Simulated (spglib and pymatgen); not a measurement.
Ce$_{4}$C$_{2}$Br$_{5}$ in Immm

Space group Immm (No. 71); a = 3.924 Å, b = 8.220 Å, c = 18.159 Å, α = β = γ = 90.00°

```csv
atom,site,symmetry,x,y,z
Ce,4j,mm2,0.0000,0.5000,0.1638
Ce,4h,m2m,0.0000,0.1993,0.5000
C,4j,mm2,0.0000,0.5000,0.0390
Br,8l,m..,0.0000,0.2777,0.3355
Br,2a,mmm,0.0000,0.0000,0.0000
```

Question: Decompose the zone-centre vibrations into irreducible representations and say which are IR or Raman active.

Answer: Point group mmm, 11 atoms in the primitive cell, 33 modes. Γ = 5Ag + 2B1g + 3B2g + 5B3g + Au + 6B1u + 6B2u + 5B3u. Acoustic: B1u + B2u + B3u. IR active: 5B1u + 5B2u + 4B3u. Raman active: 5Ag + 2B1g + 3B2g + 5B3g. Silent: Au. (Labels as in phonopy's character tables, standard setting.)

Structure: Materials Project mp-574262, relaxed with DFT. By spglib and pymatgen, symprec 0.01 Å.
